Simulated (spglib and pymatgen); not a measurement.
Space group Fm-3m (No. 225); a = b = c = 9.3143 Å, α = β = γ = 90.00°

```tsv
atom	site	symmetry	x	y	z
Ba	8c	-43m	0.2500	0.2500	0.2500
Yb	4a	m-3m	0.0000	0.0000	0.0000
Sb	4b	m-3m	0.5000	0.5000	0.5000
O	24d	m.mm	0.0000	0.2500	0.2500
```

Task: Generate every atomic position in the conventional cell.

Result: 40 atoms, in fractional coordinates:

| atom | x | y | z |
|---|---|---|---|
| Ba | 0.2500 | 0.2500 | 0.2500 |
| Ba | 0.2500 | 0.2500 | 0.7500 |
| Ba | 0.2500 | 0.7500 | 0.2500 |
| Ba | 0.2500 | 0.7500 | 0.7500 |
| Ba | 0.7500 | 0.2500 | 0.2500 |
| Ba | 0.7500 | 0.2500 | 0.7500 |
| Ba | 0.7500 | 0.7500 | 0.2500 |
| Ba | 0.7500 | 0.7500 | 0.7500 |
| Yb | 0.0000 | 0.0000 | 0.0000 |
| Yb | 0.0000 | 0.5000 | 0.5000 |
| Yb | 0.5000 | 0.0000 | 0.5000 |
| Yb | 0.5000 | 0.5000 | 0.0000 |
| Sb | 0.0000 | 0.0000 | 0.5000 |
| Sb | 0.0000 | 0.5000 | 0.0000 |
| Sb | 0.5000 | 0.0000 | 0.0000 |
| Sb | 0.5000 | 0.5000 | 0.5000 |
| O | 0.0000 | 0.2500 | 0.2500 |
| O | 0.0000 | 0.2500 | 0.7500 |
| O | 0.0000 | 0.7500 | 0.2500 |
| O | 0.0000 | 0.7500 | 0.7500 |
| O | 0.2500 | 0.0000 | 0.2500 |
| O | 0.2500 | 0.0000 | 0.7500 |
| O | 0.2500 | 0.2500 | 0.0000 |
| O | 0.2500 | 0.2500 | 0.5000 |
| O | 0.2500 | 0.5000 | 0.2500 |
| O | 0.2500 | 0.5000 | 0.7500 |
| O | 0.2500 | 0.7500 | 0.0000 |
| O | 0.2500 | 0.7500 | 0.5000 |
| O | 0.5000 | 0.2500 | 0.2500 |
| O | 0.5000 | 0.2500 | 0.7500 |
| O | 0.5000 | 0.7500 | 0.2500 |
| O | 0.5000 | 0.7500 | 0.7500 |
| O | 0.7500 | 0.0000 | 0.2500 |
| O | 0.7500 | 0.0000 | 0.7500 |
| O | 0.7500 | 0.2500 | 0.0000 |
| O | 0.7500 | 0.2500 | 0.5000 |
| O | 0.7500 | 0.5000 | 0.2500 |
| O | 0.7500 | 0.5000 | 0.7500 |
| O | 0.7500 | 0.7500 | 0.0000 |
| O | 0.7500 | 0.7500 | 0.5000 |

The structure is the DFT-relaxed one (GGA, GGA+U or r2SCAN) of Materials Project entry mp-14223. Analysis: spglib and pymatgen, 0.01 Å.
